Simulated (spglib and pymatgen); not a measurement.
**Sr$_{3}$Ru$_{2}$O$_{7}$: a form to analyse**

```cif
data_O28Ru8Sr12
_chemical_formula_sum 'Sr12 Ru8 O28'
_space_group_name_H-M_alt 'Ccce :1'
_space_group_IT_number 68
_space_group_name_Hall 'C 2 2 -1ac'
_cell_length_a 5.51936
_cell_length_b 20.71406
_cell_length_c 5.51937
_cell_angle_alpha 90.000
_cell_angle_beta 90.000
_cell_angle_gamma 90.000
loop_
_space_group_symop_operation_xyz
  'x, y, z'
  '-x, -y, z'
  'x, -y, -z'
  '-x, y, -z'
  '-x+1/2, -y, -z+1/2'
  'x+1/2, y, -z+1/2'
  '-x+1/2, y, z+1/2'
  'x+1/2, -y, z+1/2'
  'x+1/2, y+1/2, z'
  '-x+1/2, -y+1/2, z'
  'x+1/2, -y+1/2, -z'
  '-x+1/2, y+1/2, -z'
  '-x, -y+1/2, -z+1/2'
  'x, y+1/2, -z+1/2'
  '-x, y+1/2, z+1/2'
  'x, -y+1/2, z+1/2'
loop_
_atom_site_label
_atom_site_type_symbol
_atom_site_symmetry_multiplicity
_atom_site_Wyckoff_symbol
_atom_site_fract_x
_atom_site_fract_y
_atom_site_fract_z
_atom_site_occupancy
Sr1 Sr 8 f 0.00000 0.18614 0.00000 1
Sr2 Sr 4 a 0.00000 0.00000 0.00000 1
Ru1 Ru 8 f 0.00000 0.40293 0.00000 1
O1 O 16 i 0.28691 0.09621 0.28703 1
O2 O 8 f 0.00000 0.30537 0.00000 1
O3 O 4 b 0.50000 0.50000 0.50000 1
```

Task: List the strongest reflections for neutron radiation (λ = 1.5401 Å).

Result: Simulated powder pattern, neutron, λ = 1.5401 Å (kinematic, ideal powder, no thermal factors, coherent scattering alone; the 30 strongest lines at most, above 1 %, up to 2θ = 90°):

```json
[
 {"2θ (°)": "8.53", "d (Å)": "10.357", "I/Imax (%)": "13", "hkl": "(020)"},
 {"2θ (°)": "17.10", "d (Å)": "5.179", "I/Imax (%)": "12", "hkl": "(040)"},
 {"2θ (°)": "23.17", "d (Å)": "3.835", "I/Imax (%)": "8.7", "hkl": "(111)"},
 {"2θ (°)": "31.46", "d (Å)": "2.841", "I/Imax (%)": "19", "hkl": "(151)"},
 {"2θ (°)": "32.41", "d (Å)": "2.760", "I/Imax (%)": "38", "hkl": "(002)+(200)"},
 {"2θ (°)": "36.86", "d (Å)": "2.435", "I/Imax (%)": "22", "hkl": "(240)+(042)"},
 {"2θ (°)": "41.86", "d (Å)": "2.156", "I/Imax (%)": "59", "hkl": "(260)+(062)"},
 {"2θ (°)": "43.65", "d (Å)": "2.071", "I/Imax (%)": "53", "hkl": "(0 10 0)"},
 {"2θ (°)": "45.71", "d (Å)": "1.983", "I/Imax (%)": "8.3", "hkl": "(191)"},
 {"2θ (°)": "46.48", "d (Å)": "1.951", "I/Imax (%)": "100", "hkl": "(202)"},
 {"2θ (°)": "48.13", "d (Å)": "1.888", "I/Imax (%)": "5.6", "hkl": "(280)+(082)"},
 {"2θ (°)": "52.56", "d (Å)": "1.739", "I/Imax (%)": "8.7", "hkl": "(311)+(113)"},
 {"2θ (°)": "52.99", "d (Å)": "1.726", "I/Imax (%)": "6.5", "hkl": "(0 12 0)"},
 {"2θ (°)": "55.40", "d (Å)": "1.657", "I/Imax (%)": "21", "hkl": "(0 10 2)+(2 10 0)"},
 {"2θ (°)": "57.21", "d (Å)": "1.608", "I/Imax (%)": "22", "hkl": "(351)+(153)"},
 {"2θ (°)": "61.62", "d (Å)": "1.503", "I/Imax (%)": "7.0", "hkl": "(371)+(173)"},
 {"2θ (°)": "65.66", "d (Å)": "1.420", "I/Imax (%)": "96", "hkl": "(2 10 2)"},
 {"2θ (°)": "67.24", "d (Å)": "1.391", "I/Imax (%)": "13", "hkl": "(391)+(193)"},
 {"2θ (°)": "67.85", "d (Å)": "1.380", "I/Imax (%)": "48", "hkl": "(400)+(004)"},
 {"2θ (°)": "70.91", "d (Å)": "1.328", "I/Imax (%)": "5.9", "hkl": "(421)"},
 {"2θ (°)": "71.74", "d (Å)": "1.314", "I/Imax (%)": "6.3", "hkl": "(134)"},
 {"2θ (°)": "73.11", "d (Å)": "1.293", "I/Imax (%)": "13", "hkl": "(2 12 2)"},
 {"2θ (°)": "77.21", "d (Å)": "1.234", "I/Imax (%)": "30", "hkl": "(204)+(402)"},
 {"2θ (°)": "79.80", "d (Å)": "1.201", "I/Imax (%)": "6.1", "hkl": "(442)+(244)"},
 {"2θ (°)": "80.72", "d (Å)": "1.189", "I/Imax (%)": "5.7", "hkl": "(481)"},
 {"2θ (°)": "81.56", "d (Å)": "1.179", "I/Imax (%)": "6.7", "hkl": "(2 14 2)"},
 {"2θ (°)": "82.14", "d (Å)": "1.172", "I/Imax (%)": "31", "hkl": "(2 16 0)+(0 16 2)"},
 {"2θ (°)": "82.91", "d (Å)": "1.163", "I/Imax (%)": "6.9", "hkl": "(1 17 1)"},
 {"2θ (°)": "83.00", "d (Å)": "1.162", "I/Imax (%)": "27", "hkl": "(462)+(264)"},
 {"2θ (°)": "84.22", "d (Å)": "1.148", "I/Imax (%)": "61", "hkl": "(4 10 0)+(0 10 4)"}
]
```

Structure: Materials Project mp-559909, relaxed with DFT. (spglib and pymatgen; tolerance 0.01 Å.)
